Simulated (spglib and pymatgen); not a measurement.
## SbOF in Pnma

Space group Pnma (No. 62); a = 8.8672 Å, b = 4.0747 Å, c = 5.4848 Å, α = 90.00°, β = 90.00°, γ = 90.00°

```json
[
 {"atom": "Sb", "site": "4c", "symmetry": ".m.", "x": "0.0700", "y": "0.2500", "z": "0.2157"},
 {"atom": "O", "site": "4c", "symmetry": ".m.", "x": "0.0557", "y": "0.7500", "z": "0.0896"},
 {"atom": "F", "site": "4c", "symmetry": ".m.", "x": "0.2666", "y": "0.2500", "z": "0.0490"}
]
```

How many optical modes are there at Γ, of which symmetry, and which show in IR and Raman spectra?

Point group mmm, 12 atoms in the primitive cell, 36 modes. Γ = 6Ag + 3B1g + 6B2g + 3B3g + 3Au + 6B1u + 3B2u + 6B3u. Acoustic: B1u + B2u + B3u. IR active: 5B1u + 2B2u + 5B3u. Raman active: 6Ag + 3B1g + 6B2g + 3B3g. Silent: 3Au. (Labels as in phonopy's character tables, standard setting.)

State what symmetry allows for the dielectric, piezoelectric and elastic tensors.


| Quantity | Result |
|---|---|
| Point group | mmm |
| Centre of inversion | yes |
| Chiral (Sohncke) group | no |
| Spontaneous polarisation | forbidden |
| Dielectric tensor | 3 independent; non-zero ε11, ε22, ε33 |
| Piezoelectric tensor | all zero |
| Elastic tensor | 9 independent; non-zero C11, C12, C13, C22, C23, C33, C44, C55, C66 |

(Cartesian frame: a along x, b in the xy plane; Voigt indices.)

Structure: Materials Project mp-7609, relaxed with DFT. Analysis: spglib and pymatgen, 0.01 Å.
